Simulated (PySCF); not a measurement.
Gas-phase reaction: 4 CH2F → CH3CF3 + HF + C2H4

Method: PySCF energies (xtb for GFN2) plus ideal-gas RRHO corrections (1 bar). † marks an energy on the PBE0/def2-TZVP geometry and frequencies; other levels use their own. 6-31G* has spherical d functions here. Open shells (unrestricted): CH2F (multiplicity 2); the rest are closed-shell singlets. GFN2 has no spin-polarisation term. CH2F: computed as isolated molecules; such fragments, hydroxides, amides, oligomers or adducts are transient or little studied in the gas.

```tsv
level	ΔH°(298 K), kJ
BLYP/def2-TZVP†	-753
GFN2-xTB	-877
HF/6-31G*	-620
HF/def2-TZVP†	-606
PBE0/def2-QZVP†	(withheld)
PBE0/def2-SVP†	(withheld)
ωB97M-V/def2-TZVP†	(withheld)
ωB97X-V/def2-TZVP†	(withheld)
```

**Question.** Fill in the missing entries.

**Answer.** 
- PBE0/def2-QZVP†, ΔH°(298 K), kJ: -792
- PBE0/def2-SVP†, ΔH°(298 K), kJ: -805
- ωB97M-V/def2-TZVP†, ΔH°(298 K), kJ: -837
- ωB97X-V/def2-TZVP†, ΔH°(298 K), kJ: -819
